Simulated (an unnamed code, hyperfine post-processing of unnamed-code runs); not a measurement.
# 7Li NMR of paramagnetic Li2MnOF3, part 2 of 2

Wanted: contact shifts and dipolar anisotropies of 7Li, 19F and 17O in paramagnetic Li2MnOF3 at 320 K.

DFT, PBEsol+U, plane-wave PAW, default files, collinear spin, scalar-relativistic.

So far. Step 2 (Saturated spin state): Spin density in the ac plane of the conventional cell at fractional y = 0.129, with atoms of Mn and F and O and Li within 0.2 Å of it.

### 3. Spin flips

Above the ordering point the moments are not free: their couplings set the Weiss constant, which scales every shift. Reversing one ion measures these couplings, and shows at once how much of each shift that ion sends.

Input file input.yaml:

```yaml
crystal:
  lattice:
    - [4.9234981309, -2.9130575, 0.0]
    - [4.9234981309, 2.9130575, 0.0]
    - [-0.0694030457, 0.0, 5.2741479027]
  atoms:
    - { symbol: Mn, position: [0.3711202632, 0.6288797368, 0.0], spin: -3.3 }
    - { symbol: Mn, position: [0.6121796878, 0.3878203122, 0.5], spin: 3.4 }
    - { symbol: F, position: [0.4786962547, 0.2547946196, 0.8382925267] }
    - { symbol: F, position: [0.7452053804, 0.5213037453, 0.1617074733] }
    - { symbol: F, position: [1.0028539802, 0.7142432695, 0.8665684209] }
    - { symbol: F, position: [0.2857567305, -0.0028539802, 0.1334315791] }
    - { symbol: F, position: [0.7253873384, 0.0222609406, 0.3725745148] }
    - { symbol: F, position: [0.9777390594, 0.2746126616, 0.6274254852] }
    - { symbol: O, position: [0.297582977, 0.5176107805, 0.3077695769] }
    - { symbol: O, position: [0.4823892195, 0.702417023, 0.6922304231] }
    - { symbol: Li, position: [0.0693502108, 0.3397286492, 0.9696208576] }
    - { symbol: Li, position: [0.6602713508, 0.9306497892, 0.0303791424] }
    - { symbol: Li, position: [0.3131816423, 0.021712595, 0.4901400644] }
    - { symbol: Li, position: [0.978287405, 0.6868183577, 0.5098599356] }
magnetization:
  spin_polarized: true
kpoints:
  mp_grid: { grid: [5, 5, 5] }
scf:
  lower_state_search: "off"
  occupations: { method: fermi_dirac, width: 0.02 }
hamiltonian:
  xc: pbesol
  hubbard: [{ species: Mn, l: d, u_eff: 3.9 }]
output:
  efg:
    contact_densities: true
    quadrupole_moments_barn: { Mn: 0.33, O: -0.02558, Li: -0.0401 }
  forces: false
```

Command:

```sh
> dft run input.yaml --threads 4 --pin off --max-ram 8192MiB --backend cpu --events-out ev --progress --plain --runs-dir out
```

Output:

```text
[a pick of lines, long numbers rounded; other set-up, energy and force rows are left out]
[...]
atom   1  Mn V_zz =    -1.663368   η = 0.0307   by run symmetry: allowed   C_q = -13.2726 MHz
[...]
atom   2  Mn V_zz =    -0.457256   η = 0.6809   by run symmetry: allowed   C_q = -3.6486 MHz
[...]
atom   3  F  V_zz =    +3.808522   η = 0.8330   by run symmetry: allowed
[...]
atom   4  F  V_zz =    +3.808522   η = 0.8330   by run symmetry: allowed
[...]
atom   5  F  V_zz =    +5.278325   η = 0.2307   by run symmetry: allowed
[...]
atom   6  F  V_zz =    +5.278325   η = 0.2307   by run symmetry: allowed
[...]
atom   7  F  V_zz =    +7.298934   η = 0.1617   by run symmetry: allowed
[...]
atom   8  F  V_zz =    +7.298934   η = 0.1617   by run symmetry: allowed
[...]
atom   9  O  V_zz =    -7.489257   η = 0.8189   by run symmetry: allowed   C_q = +4.6323 MHz
[...]
atom  10  O  V_zz =    -7.489257   η = 0.8189   by run symmetry: allowed   C_q = +4.6323 MHz
[...]
atom  11  Li V_zz =    +0.103633   η = 0.7628   by run symmetry: allowed   C_q = -0.1005 MHz
[...]
atom  12  Li V_zz =    +0.103633   η = 0.7628   by run symmetry: allowed   C_q = -0.1005 MHz
[...]
atom  13  Li V_zz =    +0.201213   η = 0.8724   by run symmetry: allowed   C_q = -0.1951 MHz
[...]
atom  14  Li V_zz =    +0.201213   η = 0.8724   by run symmetry: allowed   C_q = -0.1951 MHz
[...]
Occupation matrices written to <dir>
```

It took 33 s on 4 threads of Arm Neoverse V2, shared host; peak memory 0.99 GiB; 2.1 min of CPU time.

The parallel state has -14483.2957 eV at zero smearing. Each flip reverses one ion with all its periodic images. It gives an energy and, by half the change of the contact field, the share of that set of ions in each shift at 320 K (ppm; atoms of one site can get unlike shares):

```
atom reversed  energy (eV)  change (meV)  Li(1)  Li(2)   F(1)   F(2)  F(3)     O
          Mn1  -14483.1879         107.8    108    193   9860  10300   855  -444
          Mn2  -14483.1879         107.8    217    201  15100    273  3100  -347
```

In mean-field theory Θ = ΔE (S + 1) / (6 S k_B), as a plain mean over the flips, not weighted by how often each ion occurs: Θ = 313 K. Couplings between an ion and its own images are missing, but in this cell they lie beyond the nearest magnetic neighbours. Θ = 0 is used for the shifts.

### 4. Cost against result

Spin transfer to the ligands hangs on how far the functional delocalises the open shell, so other levels show how much the fields depend on it.

Contact fields (T) with all moments parallel; times on 4 threads of Arm Neoverse V2, shared host. HSE06 ran on a 3×3×3 mesh, against 5×5×5 for the first row. Each level takes the cutoff that its files ask for.

```
              level  moment (μB)  time   Li(1)   Li(2)  F(1)  F(2)   F(3)       O
PBEsol +U Mn 3.9 eV         8.00  42 s  0.0773  0.0939  5.95  2.51  0.943  -0.188
  r2SCAN +U Mn 1 eV         8.00  58 s  0.0669   0.113  7.12  3.15   1.42    1.05
  PBEsol +U Mn 5 eV         8.00  34 s  0.0726  0.0772  5.68  2.37  0.904  -0.462
              HSE06         8.00  73 s  0.0515   0.101  6.17  2.71   1.07   0.362
```

### 5. Shifts at temperature

The shift is δ = B · g μB (S + 1) / (3 k_B (T − Θ)) with g = 2; at 320 K and Θ = 0 K one tesla gives 4198 ppm. The anisotropy is a sum over point dipoles on the Mn ions, scaled alike; on atoms bound to Mn, spin in their own p shell adds an anisotropy that this leaves out.

```
 site  nucleus  δ_iso (ppm)  reduced anisotropy (ppm)  asymmetry
Li(1)      7Li          324                      1340       0.17
Li(2)      7Li          394                      1030       0.01
 F(1)      19F        25000                     -3090       0.32
 F(2)      19F        10500                      3750       0.04
 F(3)      19F         3960                      4060       0.02
    O      17O         -791                     -4710       0.85
```

The reduced anisotropy is δ_zz − δ_iso, with zz the principal value farthest from δ_iso. The Weiss constant adds its own doubt: exchange couplings from semilocal functionals with a U can miss even their sign, and a Θ lower by 100 K would lower every shift by 24 %.

7Li MAS at 2.35 T (38.9 MHz), 30 kHz, 320 K; contact and dipolar shift alone, no orbital or quadrupolar part; lines under 1.5 % of the strongest are left out. NMR lines, with heights relative to the strongest:

```
position (ppm)         label  intensity
       -1218.4      Li(1) -2        1.8
        -447.0      Li(1) -1         24
        -377.2      Li(2) -1         15
         324.4  Li(1) centre         83
         394.3  Li(2) centre        100
        1095.9      Li(1) +1         15
        1165.7      Li(2) +1         10
        1867.3      Li(1) +2        6.0
        1937.1      Li(2) +2        3.3
```

17O MAS at 2.35 T (13.6 MHz), 30 kHz, 320 K; contact and dipolar shift alone, no orbital or quadrupolar part; lines under 1.5 % of the strongest are left out. Lines of the NMR spectrum (strongest = 100):

```
position (ppm)     label  intensity
       -7423.3      O -3        2.7
       -5212.4      O -2         14
       -3001.6      O -1         44
        -790.7  O centre        100
        1420.1      O +1         52
        3631.0      O +2         12
        5841.8      O +3        2.2
```

### 6. Outcome

* spin of Mn: 2.00
* Weiss constant, mean field (rough, not used): 313 K
* 7Li contact shift at 320 K, Θ = 0 K: 324, 394 ppm
* 19F contact shift at 320 K, Θ = 0 K: 25000, 10500, 3960 ppm
* 17O contact shift at 320 K, Θ = 0 K: -791 ppm

**Reading.** At 320 K the Mn moments shift 7Li on Li(1) by 324 ppm, 7Li on Li(2) by 394 ppm, 19F on F(1) by 25000 ppm, 19F on F(2) by 10500 ppm, 19F on F(3) by 3960 ppm and 17O on O by -791 ppm, scaled with a pure Curie law. No measured Weiss constant is at hand, and the one from single flips is too rough to scale with, so the shifts are given for a pure Curie law; the couplings found are strong, so their size is uncertain by a factor of two or more. Over the levels shown that keep the moment, the field at Li(1) runs from 0.0515 T (HSE06) to 0.0773 T (PBEsol +U Mn 3.9 eV); among the sites in the table it changes sign at O. On O the levels differ even in sign, so neither size nor sign of that shift is settled. 2 further runs of this session (trial settings, or flips that did not finish) are not shown. All this holds only well above the ordering temperature and the strongest exchange, neither of which is computed. The orbital (chemical) shift and the pseudocontact shift from g anisotropy are not included. Couplings this strong may order the moments above this temperature, where no paramagnetic shift is seen. For anions bound to the magnetic ion the point-dipole anisotropy lacks the spin in their own p orbitals, and their lines are broad and relax fast. On O total and valence fields differ by over a quarter of the total (by up to 6.1 times the total); that core part hangs on the functional and on the program's treatment of the cores, and where it exceeds the total neither size nor sign of the shift is settled. The dipole sum is for a spherical crystallite; bulk susceptibility, which broadens real lines, and quadrupolar couplings are left out.

[Logs are printed without paths, hosts, clocks, repeated set-up lines and the standing remarks that a program may print on its own settings, such as how far it seeks lower states.]

[Hosts, paths, dates, database ids (printed as entryN), source tags and the programs' standing remarks are cut or masked in the printed files.]
